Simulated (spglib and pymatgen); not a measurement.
```cif
data_Hg16O56Pt16
_chemical_formula_sum 'Hg16 Pt16 O56'
_space_group_name_H-M_alt 'Fd-3m :1'
_space_group_IT_number 227
_space_group_name_Hall 'F 4d 2 3 -1d'
_cell_length_a 10.22493
_cell_length_b 10.22493
_cell_length_c 10.22493
_cell_angle_alpha 90.000
_cell_angle_beta 90.000
_cell_angle_gamma 90.000
loop_
_atom_site_label
_atom_site_type_symbol
_atom_site_symmetry_multiplicity
_atom_site_Wyckoff_symbol
_atom_site_fract_x
_atom_site_fract_y
_atom_site_fract_z
_atom_site_occupancy
Hg1 Hg 16 d 0.62500 0.62500 0.62500 1
Pt1 Pt 16 c 0.12500 0.12500 0.12500 1
O1 O 48 f 0.00000 0.00000 0.20336 1
O2 O 8 b 0.50000 0.50000 0.50000 1
```

Task: What layers does a cut along (111) meet, and what is the surface unit cell?

Result: Surface mesh 7.230 Å × 7.230 Å, angle 120.0°, area 45.27 Å². The stacking repeats (up to a lateral shift) every 5.903 Å. Layers (atoms within 0.1 Å grouped), per mesh:

```tsv
layer	height (Å)	atoms	gap to next (Å)
1	0.00	O3	0.46
2	0.46	Hg Pt3	0.46
3	0.93	O3	1.48
4	2.40	O3	0.28
5	2.68	O	0.74
6	3.41	Pt Hg3	0.74
7	4.15	O	0.28
8	4.43	O3	1.48
```

Coordinates from mp-755465 of the Materials Project (computed, not measured). Worked out with spglib and pymatgen to 0.01 Å.
